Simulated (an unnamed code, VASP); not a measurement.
# SnGe2: VASP beside the unnamed code, part 2 of 2

Aim: how closely do two programs agree when they are given the same cell, functional and k mesh? The cell is generated by rule, not measured, and may not be a known phase. The cell is taken from a series of runs on this material, whose earlier steps may have relaxed, scaled, displaced or heated it; both programs get it as it stands.

VASP 6.6.1 and the unnamed code.

So far: The starting structure; the unnamed code: zone-centre phonons, PBEsol.

**3. VASP: zone-centre phonons, PBEsol**

Level of this step: PBEsol; plane waves and PAW (Sn_d, Ge_d); invented cell (VASP).

The same cell, functional, mesh and smearing now go to VASP, with its own data sets.

Lines of VASP's logs that name or quote its potential files are left out.

Contents of INCAR:

```
SYSTEM = SnGe2
PREC = Accurate
ENCUT = 500
EDIFF = 1E-08
NELM = 120
ISMEAR = 1
SIGMA = 0.2
LREAL = .FALSE.
ALGO = Normal
GGA = PS
NBANDS = 52
LORBIT = 11
LWAVE = .FALSE.
LCHARG = .FALSE.
ISIF = 2
IBRION = 8
LASPH = .TRUE.
GGA_COMPAT = .FALSE.
KPAR = 2
```

Contents of POSCAR:

```
SnGe2
1.0
    5.9457589544      0.0000000000      0.0000000000
    0.0000000000      5.9457589544      0.0000000000
    0.0000000000      0.0000000000      5.9457589544
Sn Ge
2 4
Direct
    0.0000000000      0.0000000000      0.0000000000
    0.5000000000      0.5000000000      0.5000000000
    0.2500000000      0.2500000000      0.2500000000
    0.7500000000      0.7500000000      0.2500000000
    0.7500000000      0.2500000000      0.7500000000
    0.2500000000      0.7500000000      0.7500000000
```

Contents of KPOINTS:

```
Automatic mesh
0
Gamma
6 6 6
0 0 0
```

The projector-augmented-wave data sets are Sn_d and Ge_d (PBE family, release 64).

Command:

```sh
$ mpirun -np 2 vasp_std
```

Numbers of over 12 decimals in the logs are rounded to 6 here.

Log:

```text
[banner, memory and clock lines left out]
running    2 mpi-ranks, on    1 nodes
 distrk:  each k-point on    1 cores,    2 groups
 distr:  one band on    1 cores,    1 groups

 POSCAR found type information on POSCAR SnGe
 POSCAR found :  2 types and       6 ions
|                                                                             |
|               ----> ADVICE to this user running VASP <----                  |
|                                                                             |
|     You enforced a specific xc type in the INCAR file but a different       |
|     [... a line on the potential file left out ...]
|     I HOPE YOU KNOW WHAT YOU ARE DOING!                                     |
|                                                                             |

 LDA part: xc-table for (Slater+PW92), standard interpolation
 POSCAR, INCAR and KPOINTS ok, starting setup
 FFT: planning ... GRIDC
 FFT: planning ... GRID_SOFT
 FFT: planning ... GRID
 WAVECAR not read
 entering main loop
       N       E                     dE             d eps       ncg     rms          rms(c)
DAV:   1     0.903026516006E+03    0.90303E+03   -0.40371E+04  2424   0.330E+03
DAV:   2     0.171986791970E+03   -0.73104E+03   -0.71046E+03  2080   0.911E+02
DAV:   3    -0.631412134216E+01   -0.17830E+03   -0.17535E+03  2284   0.255E+02
DAV:   4    -0.210731857079E+02   -0.14759E+02   -0.14619E+02  2364   0.824E+01
DAV:   5    -0.215109209140E+02   -0.43774E+00   -0.43714E+00  2412   0.155E+01    0.461E+00
DAV:   6    -0.213382364160E+02    0.17268E+00   -0.29021E-01  2924   0.382E+00    0.247E+00
DAV:   7    -0.212631793435E+02    0.75057E-01   -0.18505E-01  2364   0.257E+00    0.248E-01
DAV:   8    -0.212646377090E+02   -0.14584E-02   -0.30760E-02  2376   0.116E+00    0.144E-01
DAV:   9    -0.212648086424E+02   -0.17093E-03   -0.16662E-03  2780   0.225E-01    0.759E-02
DAV:  10    -0.212648248526E+02   -0.16210E-04   -0.10554E-04  2936   0.861E-02    0.211E-02
DAV:  11    -0.212648318253E+02   -0.69726E-05   -0.15783E-05  2536   0.348E-02    0.442E-03
DAV:  12    -0.212648315604E+02    0.26492E-06   -0.15723E-06  2704   0.107E-02    0.246E-03
DAV:  13    -0.212648316247E+02   -0.64292E-07   -0.32670E-07  2416   0.572E-03    0.502E-04
DAV:  14    -0.212648316298E+02   -0.51296E-08   -0.25733E-08  1708   0.152E-03
   1 F= -.21264832E+02 E0= -.21264144E+02  d E =-.206276E-02
 Linear response reoptimize wavefunctions to high precision
DAV:   1    -0.212648316120E+02    0.17786E-07   -0.57658E-09  1288   0.848E-04
DAV:   2    -0.212648316121E+02   -0.81855E-10   -0.17637E-09  1252   0.317E-04
DAV:   3    -0.212648316120E+02    0.10732E-09   -0.60628E-10  1256   0.202E-04
 Linear response DOF=           2
 Linear response progress:
  Degree of freedom:   1/  2
       N       E                     dE             d eps       ncg     rms          rms(c)
RMM:   1    -0.219557622365E+00   -0.21956E+00    0.56804E-01  6015   0.651E+00
RMM:   2    -0.225706473099E+00   -0.61489E-02   -0.32963E-02  8560   0.127E+00    0.111E-01
RMM:   3    -0.225001947401E+00    0.70453E-03    0.14960E-03  9096   0.604E-01    0.384E-02
RMM:   4    -0.225810760547E+00   -0.80881E-03   -0.18104E-03  9737   0.313E-01    0.278E-02
RMM:   5    -0.225778511717E+00    0.32249E-04   -0.14120E-04  9848   0.149E-01    0.201E-02
RMM:   6    -0.225843336532E+00   -0.64825E-04   -0.10376E-04 10214   0.775E-02    0.524E-03
RMM:   7    -0.225859780712E+00   -0.16444E-04   -0.15541E-05 10888   0.273E-02    0.235E-03
RMM:   8    -0.225870829958E+00   -0.11049E-04   -0.90104E-07 10257   0.118E-02    0.310E-04
RMM:   9    -0.225871583701E+00   -0.75374E-06   -0.17369E-07 10769   0.476E-03    0.310E-04
RMM:  10    -0.225873099540E+00   -0.15158E-05    0.75948E-07  9952   0.184E-03    0.699E-05
RMM:  11    -0.225873014753E+00    0.84786E-07    0.80891E-08 10870   0.998E-04    0.806E-05
RMM:  12    -0.225873309530E+00   -0.29478E-06    0.82678E-08 10652   0.573E-04    0.595E-05
RMM:  13    -0.225873872342E+00   -0.56281E-06   -0.18070E-07 10302   0.362E-04    0.797E-06
RMM:  14    -0.225873776873E+00    0.95469E-07   -0.12240E-07 10212   0.262E-04    0.234E-05
RMM:  15    -0.225873841513E+00   -0.64640E-07   -0.90259E-08 11249   0.206E-04    0.207E-05
RMM:  16    -0.225873791012E+00    0.50501E-07   -0.40369E-08 10616   0.176E-04    0.293E-05
RMM:  17    -0.225874053040E+00   -0.26203E-06   -0.40467E-08  9993   0.162E-04    0.992E-06
RMM:  18    -0.225874011937E+00    0.41102E-07   -0.29819E-08 11064   0.147E-04    0.210E-06
RMM:  19    -0.225874051959E+00   -0.40022E-07   -0.32188E-08 11280   0.140E-04    0.334E-06
RMM:  20    -0.225874084466E+00   -0.32507E-07   -0.21397E-08 10934   0.136E-04    0.473E-06
RMM:  21    -0.225874085608E+00   -0.11418E-08   -0.25094E-08 11001   0.133E-04    0.350E-06
 first order change of Fermi-energy   0.20173E-04
 force on displaced ion       1 direction 1 :  -6.339   0.000  -0.000
 Linear response progress:
  Degree of freedom:   2/  2
       N       E                     dE             d eps       ncg     rms          rms(c)
RMM:   1    -0.193096112755E+00   -0.19310E+00    0.70124E+00  9723   0.263E+01
RMM:   2    -0.200128605706E+00   -0.70325E-02   -0.15391E-02 12579   0.686E-01    0.585E-02
RMM:   3    -0.200221472905E+00   -0.92867E-04   -0.12585E-03 12634   0.231E-01    0.328E-02
RMM:   4    -0.200244590750E+00   -0.23118E-04   -0.18473E-04 13597   0.890E-02    0.910E-03
RMM:   5    -0.200258371112E+00   -0.13780E-04   -0.33054E-05 13796   0.362E-02    0.391E-03
RMM:   6    -0.200269758782E+00   -0.11388E-04   -0.96247E-06 13813   0.134E-02    0.135E-03
RMM:   7    -0.200274191119E+00   -0.44323E-05   -0.25459E-06 13359   0.553E-03    0.417E-04
RMM:   8    -0.200275375476E+00   -0.11844E-05   -0.12254E-06 13702   0.225E-03    0.275E-04
RMM:   9    -0.200277082957E+00   -0.17075E-05   -0.53373E-07 13813   0.104E-03    0.806E-05
RMM:  10    -0.200277028259E+00    0.54698E-07   -0.13200E-07 13927   0.537E-04    0.451E-05
RMM:  11    -0.200277254816E+00   -0.22656E-06   -0.26477E-07 14705   0.300E-04    0.200E-05
RMM:  12    -0.200277300995E+00   -0.46179E-07   -0.12977E-07 14333   0.190E-04    0.918E-06
RMM:  13    -0.200277352955E+00   -0.51960E-07   -0.93282E-08 14388   0.138E-04    0.673E-06
RMM:  14    -0.200277381954E+00   -0.28999E-07   -0.74984E-08 14641   0.111E-04    0.456E-06
RMM:  15    -0.200277430267E+00   -0.48313E-07   -0.48371E-08 14201   0.980E-05    0.131E-06
RMM:  16    -0.200277413761E+00    0.16506E-07   -0.34857E-08 14112   0.904E-05    0.124E-06
RMM:  17    -0.200277425182E+00   -0.11421E-07   -0.22271E-08 14238   0.858E-05    0.327E-07
RMM:  18    -0.200277425197E+00   -0.14967E-10   -0.20122E-08 13801   0.835E-05    0.199E-07
 first order change of Fermi-energy  -0.69694E-04
 force on displaced ion       3 direction 1 :  -2.512  -5.155  -5.155
 Linear response finished
```

Parts of OUTCAR (step 3):

```text
ion  position               nearest neighbor table
   1  0.000  0.000  0.000-   3 2.57   4 2.57   5 2.57   6 2.57
   2  0.500  0.500  0.500-   3 2.57   4 2.57   5 2.57   6 2.57
   3  0.250  0.250  0.250-   1 2.57   2 2.57
   4  0.750  0.750  0.250-   1 2.57   2 2.57
   5  0.750  0.250  0.750-   1 2.57   2 2.57
   6  0.250  0.750  0.750-   1 2.57   2 2.57

  LATTYP: Found a simple cubic cell.
 ALAT       =     5.9457589544

 Subroutine GETGRP returns: Found 48 space group operations
 (whereof 24 operations were pure point group operations)

The static configuration has the point symmetry T_d .
 The point group associated with its full space group is O_h .

 Found     20 irreducible k-points:

   k-points           NKPTS =     20   k-points in BZ     NKDIM =     20   number of bands    NBANDS=     52

   dimension x,y,z NGX =    48 NGY =   48 NGZ =   48
   dimension x,y,z NGXF=    96 NGYF=   96 NGZF=   96

   ENCUT  =  500.0 eV  36.75 Ry    6.06 a.u.  10.84 10.84 10.84*2*pi/ulx,y,z

   NELECT =      84.0000    total number of electrons

 k-points in reciprocal lattice and weights: Automatic mesh
   0.00000000  0.00000000  0.00000000       0.005
   0.16666667  0.00000000  0.00000000       0.028
   0.33333333  0.00000000  0.00000000       0.028
   0.50000000  0.00000000  0.00000000       0.014
   0.16666667  0.16666667  0.00000000       0.056
   0.33333333  0.16666667  0.00000000       0.111
   0.50000000  0.16666667  0.00000000       0.056
   0.33333333  0.33333333  0.00000000       0.056
   0.50000000  0.33333333  0.00000000       0.056
[...]
0.50000000  0.50000000  0.33333333       0.028
   0.50000000  0.50000000  0.50000000       0.005

 average (electrostatic) potential at core
       1-104.2459       2-104.2459       3 -76.5471       4 -76.5471       5 -76.5471
       6 -76.5471

  Total       -0.1138119     -0.1138119     -0.1138119      0.0000000     -0.0000000      0.0000000
  in kB       -0.8675135     -0.8675135     -0.8675135      0.0000000     -0.0000000      0.0000000
  external PRESSURE =      -0.8675135 kB  Pullay stress =       0.0000000 kB

  energy-cutoff  :      500.00
  volume of cell :      210.19
      direct lattice vectors                 reciprocal lattice vectors
     5.945758954  0.000000000  0.000000000     0.168187107  0.000000000  0.000000000
     0.000000000  5.945758954  0.000000000     0.000000000  0.168187107  0.000000000
     0.000000000  0.000000000  5.945758954     0.000000000  0.000000000  0.168187107

 POSITION                                       TOTAL-FORCE (eV/Angst)
 -----------------------------------------------------------------------------------
      0.00000      0.00000      0.00000         0.000000     -0.000000      0.000000
      2.97288      2.97288      2.97288         0.000000     -0.000000      0.000000
      1.48644      1.48644      1.48644        -0.000000     -0.000000      0.000000
      4.45932      4.45932      1.48644         0.000000     -0.000000     -0.000000
      4.45932      1.48644      4.45932        -0.000000     -0.000000     -0.000000
      1.48644      4.45932      4.45932         0.000000      0.000000     -0.000000
 -----------------------------------------------------------------------------------
    total drift:                               -0.000000     -0.000000      0.000000

 Eigenvectors and eigenvalues of the dynamical matrix
 ----------------------------------------------------

   1 f  =    7.709643 THz    48.441116 2PiTHz  257.166012 cm-1    31.884507 meV
             X         Y         Z           dx          dy          dz
      0.000000  0.000000  0.000000     0.261535    0.017587    0.243639
      2.972879  2.972879  2.972879     0.261535    0.017587    0.243639
      1.486440  1.486440  1.486440    -0.355720   -0.376335   -0.357233
      4.459319  4.459319  1.486440    -0.003544   -0.024159    0.046234
      4.459319  1.486440  4.459319    -0.330299    0.353886   -0.331811
      1.486440  4.459319  4.459319     0.021877    0.001710    0.020812

   2 f  =    7.709643 THz    48.441116 2PiTHz  257.166012 cm-1    31.884507 meV
             X         Y         Z           dx          dy          dz
      0.000000  0.000000  0.000000    -0.127742   -0.294396    0.158376
      2.972879  2.972879  2.972879    -0.127742   -0.294396    0.158376
      1.486440  1.486440  1.486440     0.179837    0.165754    0.204015
      4.459319  4.459319  1.486440     0.408767    0.394684   -0.406178
      4.459319  1.486440  4.459319    -0.245707    0.210035   -0.221529
      1.486440  4.459319  4.459319    -0.016777   -0.018896    0.019366

   3 f  =    7.709643 THz    48.441116 2PiTHz  257.166012 cm-1    31.884507 meV
             X         Y         Z           dx          dy          dz
      0.000000  0.000000  0.000000    -0.208210    0.202711    0.208871
      2.972879  2.972879  2.972879    -0.208210    0.202711    0.208871
      1.486440  1.486440  1.486440    -0.164580   -0.129856   -0.129335
      4.459319  4.459319  1.486440     0.137339    0.172063   -0.137283
      4.459319  1.486440  4.459319     0.128435   -0.128900    0.163681
      1.486440  4.459319  4.459319     0.430354   -0.430819   -0.430298

   4 f  =    6.485671 THz    40.750675 2PiTHz  216.338709 cm-1    26.822569 meV
             X         Y         Z           dx          dy          dz
      0.000000  0.000000  0.000000    -0.000000    0.000000    0.000000
      2.972879  2.972879  2.972879    -0.000000    0.000000    0.000000
      1.486440  1.486440  1.486440    -0.288675   -0.288675   -0.288675
      4.459319  4.459319  1.486440     0.288675    0.288675   -0.288675
      4.459319  1.486440  4.459319     0.288675   -0.288675    0.288675
      1.486440  4.459319  4.459319    -0.288675    0.288675    0.288675

   5 f  =    3.611256 THz    22.690192 2PiTHz  120.458541 cm-1    14.934949 meV
             X         Y         Z           dx          dy          dz
      0.000000  0.000000  0.000000     0.228989   -0.656917    0.126588
      2.972879  2.972879  2.972879    -0.228989    0.656917   -0.126588
      1.486440  1.486440  1.486440     0.000000    0.000000   -0.000000
      4.459319  4.459319  1.486440     0.000000    0.000000   -0.000000
      4.459319  1.486440  4.459319     0.000000    0.000000    0.000000
      1.486440  4.459319  4.459319     0.000000    0.000000    0.000000

   6 f  =    3.611256 THz    22.690192 2PiTHz  120.458541 cm-1    14.934949 meV
             X         Y         Z           dx          dy          dz
      0.000000  0.000000  0.000000    -0.668090   -0.231530    0.007026
      2.972879  2.972879  2.972879     0.668090    0.231530   -0.007026
      1.486440  1.486440  1.486440     0.000000    0.000000   -0.000000
      4.459319  4.459319  1.486440     0.000000    0.000000    0.000000
      4.459319  1.486440  4.459319     0.000000    0.000000    0.000000
      1.486440  4.459319  4.459319     0.000000    0.000000   -0.000000

   7 f  =    3.611256 THz    22.690192 2PiTHz  120.458541 cm-1    14.934949 meV
             X         Y         Z           dx          dy          dz
      0.000000  0.000000  0.000000    -0.034922    0.121878    0.695648
      2.972879  2.972879  2.972879     0.034922   -0.121878   -0.695648
      1.486440  1.486440  1.486440     0.000000   -0.000000    0.000000
      4.459319  4.459319  1.486440     0.000000   -0.000000    0.000000
      4.459319  1.486440  4.459319     0.000000   -0.000000   -0.000000
      1.486440  4.459319  4.459319     0.000000   -0.000000   -0.000000

   8 f  =    0.003706 THz     0.023288 2PiTHz    0.123632 cm-1     0.015328 meV
             X         Y         Z           dx          dy          dz
      0.000000  0.000000  0.000000    -0.248957    0.403141    0.031049
      2.972879  2.972879  2.972879    -0.248957    0.403141    0.031049
      1.486440  1.486440  1.486440    -0.193649    0.314253    0.024440
      4.459319  4.459319  1.486440    -0.193735    0.314167    0.024012
      4.459319  1.486440  4.459319    -0.194768    0.314859    0.023320
      1.486440  4.459319  4.459319    -0.194855    0.314945    0.025132

   9 f  =    0.003706 THz     0.023288 2PiTHz    0.123632 cm-1     0.015328 meV
             X         Y         Z           dx          dy          dz
      0.000000  0.000000  0.000000     0.403380    0.250140   -0.013448
      2.972879  2.972879  2.972879     0.403380    0.250140   -0.013448
      1.486440  1.486440  1.486440     0.315071    0.195716   -0.009585
      4.459319  4.459319  1.486440     0.315108    0.195754   -0.011401
      4.459319  1.486440  4.459319     0.314376    0.194633   -0.010280
      1.486440  4.459319  4.459319     0.314414    0.194596   -0.010706

  10 f  =    0.003706 THz     0.023288 2PiTHz    0.123632 cm-1     0.015328 meV
             X         Y         Z           dx          dy          dz
      0.000000  0.000000  0.000000    -0.027774    0.019325   -0.473626
      2.972879  2.972879  2.972879    -0.027774    0.019325   -0.473626
      1.486440  1.486440  1.486440    -0.022302    0.014383   -0.369564
      4.459319  4.459319  1.486440    -0.020986    0.015698   -0.369541
      4.459319  1.486440  4.459319    -0.022356    0.015775   -0.369618
      1.486440  4.459319  4.459319    -0.021040    0.014460   -0.369487

  11 f/i=    2.718284 THz    17.079479 2PiTHz   90.672180 cm-1    11.241912 meV
             X         Y         Z           dx          dy          dz
      0.000000  0.000000  0.000000    -0.139234    0.145745    0.325325
      2.972879  2.972879  2.972879    -0.139234    0.145745    0.325325
      1.486440  1.486440  1.486440     0.386232    0.023485   -0.205100
      4.459319  4.459319  1.486440    -0.023571   -0.386318   -0.213301
      4.459319  1.486440  4.459319     0.202641   -0.210928   -0.388691
      1.486440  4.459319  4.459319    -0.207163    0.198875   -0.029710

  12 f/i=    2.718284 THz    17.079479 2PiTHz   90.672180 cm-1    11.241912 meV
             X         Y         Z           dx          dy          dz
      0.000000  0.000000  0.000000     0.232718   -0.227405    0.201477
      2.972879  2.972879  2.972879     0.232718   -0.227405    0.201477
      1.486440  1.486440  1.486440    -0.165980    0.419706   -0.126214
      4.459319  4.459319  1.486440    -0.419776    0.165910   -0.132906
      4.459319  1.486440  4.459319     0.120476   -0.127239    0.160243
      1.486440  4.459319  4.459319    -0.133319    0.126556   -0.419363

  13 f/i=    2.718284 THz    17.079479 2PiTHz   90.672180 cm-1    11.241912 meV
             X         Y         Z           dx          dy          dz
      0.000000  0.000000  0.000000     0.270037    0.271126   -0.005892
      2.972879  2.972879  2.972879     0.270037    0.271126   -0.005892
      1.486440  1.486440  1.486440    -0.006594   -0.007979    0.344634
      4.459319  4.459319  1.486440     0.000828   -0.000557   -0.337056
      4.459319  1.486440  4.459319    -0.348124   -0.340716    0.003103
      1.486440  4.459319  4.459319    -0.340702   -0.348138    0.004475
    [... 43 further lines ...]
      4.459319  1.486440  4.459319    -0.252344    0.225120    0.477464
      1.486440  4.459319  4.459319    -0.113693    0.363771   -0.477464

 ELASTIC MODULI CONTR FROM IONIC RELAXATION (kBar)
 Direction    XX          YY          ZZ          XY          YZ          ZX
 --------------------------------------------------------------------------------
 XX          -0.0000     -0.0000     -0.0000     -0.0000      0.0000      0.0000
 YY          -0.0000     -0.0000     -0.0000      0.0000      0.0000      0.0000
 ZZ          -0.0000     -0.0000     -0.0000      0.0000     -0.0000      0.0000
 XY          -0.0000      0.0000      0.0000   -192.4509     -0.0000      0.0000
 YZ           0.0000      0.0000     -0.0000     -0.0000   -192.4509      0.0000
 ZX           0.0000      0.0000      0.0000      0.0000      0.0000   -192.4509
 --------------------------------------------------------------------------------
```

**4. Comparison**

Known differences besides the potentials themselves: the cutoff is 420 eV in the unnamed code and 500 eV in VASP; the unnamed code makes its cores anew for this functional, VASP keeps those of its PBE data sets. Total energies have different zeros and are not compared.

Compared:

| quantity | unnamed code | VASP | difference |
| --- | --- | --- | --- |
| optical mode 1 to 3 (imaginary, printed as negative) (cm⁻¹) | -111.8 | -113.5 | +1.7 |
| optical mode 4 to 5 (imaginary, printed as negative) (cm⁻¹) | -111.5 | -112.7 | +1.2 |
| optical mode 6 to 8 (imaginary, printed as negative) (cm⁻¹) | -89.1 | -90.7 | +1.6 |
| optical mode 9 to 11 (cm⁻¹) | 121.0 | 120.5 | +0.44 % |
| optical mode 12 (cm⁻¹) | 217.0 | 216.3 | +0.29 % |
| optical mode 13 to 15 (cm⁻¹) | 258.1 | 257.2 | +0.34 % |

Modes are paired by rising frequency, not by their patterns, so a pair may set unlike modes beside each other; they are those without the splitting of longitudinal modes.

**5. What came out**

| Property | Result |
| --- | --- |
| r.m.s. difference of the optical zone-centre modes, each program's sorted by frequency (zone-centre phonons, PBEsol) | 1.2 cm⁻¹ |

In words: The r.m.s. difference of the optical zone-centre modes, each program's sorted by frequency is 1.2 cm⁻¹ (zone-centre phonons, PBEsol). How closely two codes agree says nothing of how well the functional describes the real material.

[Lines on the potential files, build, host, timing and source positions are cut from VASP's logs without a mark.]

[Logs are printed without paths, hosts, clocks, repeated set-up lines and the standing remarks that a program may print on its own settings, such as how far it seeks lower states.]

[Hosts, paths, dates, database ids (printed as entryN), source tags and the programs' standing remarks are cut or masked in the printed files.]

[VASP runs that did not converge can be left out without a line of their own.]
